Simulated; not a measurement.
NbAs: cubic, a = 5.2575 Å, b = 5.2575 Å, c = 5.2575 Å, α = 90.00°, β = 90.00°, γ = 90.00°.

Q: Compute d for (102) and (-2 1 2) and their interplanar angle.

A: d(102) = 2.351 Å, d(-2 1 2) = 1.753 Å, angle between normals 72.7°; both lie in the zone [-2 -6 1].

Q: Compute d for (-2 1 2) and (111) and their interplanar angle.

A: d(-2 1 2) = 1.753 Å, d(111) = 3.035 Å, angle between normals 78.9°; both lie in the zone [-1 4 -3].

Q: Compute d for (0 1 -1) and (1 2 -2) and their interplanar angle.

A: d(0 1 -1) = 3.718 Å, d(1 2 -2) = 1.753 Å, angle between normals 19.5°; both lie in the zone [0 -1 -1].

Cell and atoms are relaxed ones (r2SCAN, not spin-polarised, no dispersion term). This is a model phase: the elements were set into a structure type, and it need not exist. Analysis: spglib and pymatgen, 0.01 Å.
